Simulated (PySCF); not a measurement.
Gas-phase reaction: 3 SiH₂ClNH₂ + SiH₄ ⇌ 3 H₃SiNH₂ + SiHCl₃

Method: PySCF energies plus ideal-gas RRHO corrections (1 bar). † marks an energy on the PBE0/def2-TZVP geometry and frequencies; other levels use their own. CCSD(T) freezes the core. All species are closed-shell singlets. SiH₂ClNH₂, H₃SiNH₂: computed as isolated molecules; such fragments, hydroxides, amides, oligomers or adducts are transient or little studied in the gas. CCSD(T) isn't extrapolated to the basis-set limit.

LDA/def2-TZVP† gives ΔH°(298 K) = 62 kJ.

Problem. What do PBE/def2-SVP, BLYP/def2-TZVP†, CCSD(T)/def2-TZVPP† give?

Solution. PBE/def2-SVP: 62 kJ; BLYP/def2-TZVP†: 61 kJ; CCSD(T)/def2-TZVPP†: 58 kJ. For scale, ΔH°(298 K) is 62 kJ at this level, 58 kJ at ωB97M-V/def2-TZVP†, and runs from 44 to 79 kJ over the 20 levels computed.
